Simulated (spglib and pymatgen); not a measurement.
Rb2LiInF6 structure problem

```
CELL_PARAMETERS angstrom
      0.00000     4.28455     4.28455
      4.28455     0.00000     4.28455
      4.28455     4.28455     0.00000
ATOMIC_POSITIONS crystal
  Rb 0.25000 0.25000 0.25000
  Rb 0.75000 0.75000 0.75000
  Li 0.50000 0.50000 0.50000
  In 0.00000 0.00000 0.00000
  F  0.24715 0.24715 0.75285
  F  0.75285 0.75285 0.24715
  F  0.75285 0.24715 0.24715
  F  0.24715 0.75285 0.75285
  F  0.24715 0.75285 0.24715
  F  0.75285 0.24715 0.75285
```

Problem. Write the same structure as an XYZ file.

Solution. 
```xyz
10
Lattice="0.0000 4.2846 4.2846 4.2846 0.0000 4.2846 4.2846 4.2846 0.0000" Properties=species:S:1:pos:R:3 pbc="T T T"
Rb     2.1423     2.1423     2.1423
Rb     6.4268     6.4268     6.4268
Li     4.2846     4.2846     4.2846
In     0.0000     0.0000     0.0000
F      4.2846     4.2846     2.1179
F      4.2846     4.2846     6.4512
F      2.1179     4.2846     4.2846
F      6.4512     4.2846     4.2846
F      4.2846     2.1179     4.2846
F      4.2846     6.4512     4.2846
```

Coordinates from mp-1113733 of the Materials Project (computed, not measured). By spglib and pymatgen, symprec 0.01 Å.
